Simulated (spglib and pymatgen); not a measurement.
Zr₂P₃S structure problem

Space group P4mm (No. 99); a = b = 3.605 Å, c = 7.845 Å, α = β = γ = 90.00°

```
atom  site  symmetry       x       y       z
----  ----  --------  ------  ------  ------
Zr      1b       4mm  0.5000  0.5000  0.2666
Zr      1a       4mm  0.0000  0.0000  0.7339
P       2c      2mm.  0.0000  0.5000  0.9983
P       1a       4mm  0.0000  0.0000  0.3793
S       1b       4mm  0.5000  0.5000  0.6236
```

List the spots of the zero-order Laue zone for the beam along [011].

one of each Friedel pair, out to 0.92 1/Å (kinematic intensities, thin crystal, no double diffraction; above 0.5 % of the strongest):

| hkl | g (1/Å) | d (Å) | I (%) |
|---|---|---|---|
| 0 1 -1 | 0.305 | 3.275 | 28 |
| 1 1 -1 | 0.413 | 2.424 | 47 |
| 1 -1 1 | 0.413 | 2.424 | 47 |
| 200 | 0.555 | 1.802 | 100 |
| 0 2 -2 | 0.611 | 1.638 | 4.3 |
| 2 1 -1 | 0.633 | 1.579 | 7.4 |
| 2 -1 1 | 0.633 | 1.579 | 7.4 |
| 1 2 -2 | 0.671 | 1.491 | 1.4 |
| 1 -2 2 | 0.671 | 1.491 | 1.4 |
| 2 2 -2 | 0.825 | 1.212 | 2.5 |
| 2 -2 2 | 0.825 | 1.212 | 2.5 |
| 3 1 -1 | 0.887 | 1.128 | 6.2 |
| 3 -1 1 | 0.887 | 1.128 | 6.2 |
| 0 3 -3 | 0.916 | 1.092 | 12 |

Coordinates from mp-1215423 of the Materials Project (computed, not measured). (spglib and pymatgen; tolerance 0.01 Å.)
